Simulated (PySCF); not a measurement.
Gas-phase reaction: 2 CN + 5 CH4 → 2 (CH3)3N + CH2

Method: PySCF energies plus ideal-gas RRHO corrections (1 bar). † marks an energy on the PBE0/def2-TZVP geometry and frequencies. Open shells (unrestricted): CN (multiplicity 2), CH2 (multiplicity 3); the rest are closed-shell singlets.

PBE0/def2-SVP† gives ΔH°(298 K) = -320 kJ.

What do r2SCAN/def2-TZVP†, M06-2X/def2-TZVP†, PBE0/def2-QZVP† give?

r2SCAN/def2-TZVP†: -218 kJ; M06-2X/def2-TZVP†: -245 kJ; PBE0/def2-QZVP†: -264 kJ. For scale, ΔH°(298 K) is -320 kJ at this level, -240 kJ at ωB97M-V/def2-TZVP†, and runs from -400 to -57 kJ over the 14 levels computed.
